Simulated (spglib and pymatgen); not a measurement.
Input:

```
Ca3Zn
1.0
    2.09761    -6.64354     0.00000
    2.09761     6.64354     0.00000
    0.00000     0.00000     9.89049
Ca Zn
6 2
Direct
  0.57060   0.42940   0.75000
  0.42940   0.57060   0.25000
  0.85682   0.14318   0.93759
  0.14318   0.85682   0.06241
  0.14318   0.85682   0.43759
  0.85682   0.14318   0.56241
  0.24578   0.75422   0.75000
  0.75422   0.24578   0.25000
```

Problem. Find the space group, the conventional cell and the occupied Wyckoff positions.

Solution. Orthorhombic, point group mmm, Pearson symbol oS16; the primitive cell holds 8 atoms. Sites, in one of the equivalent choices of origin:

Space group Cmcm (No. 63); a = 4.1952 Å, b = 13.2871 Å, c = 9.8905 Å, α = 90.00°, β = 90.00°, γ = 90.00°

```json
[
 {"atom": "Ca", "site": "4c", "symmetry": "m2m", "x": "0.0000", "y": "0.4294", "z": "0.2500"},
 {"atom": "Ca", "site": "8f", "symmetry": "m..", "x": "0.0000", "y": "0.1432", "z": "0.0624"},
 {"atom": "Zn", "site": "4c", "symmetry": "m2m", "x": "0.0000", "y": "0.2458", "z": "0.7500"}
]
```

Structure: Materials Project mp-30485, relaxed with DFT. Worked out with spglib and pymatgen to 0.01 Å.
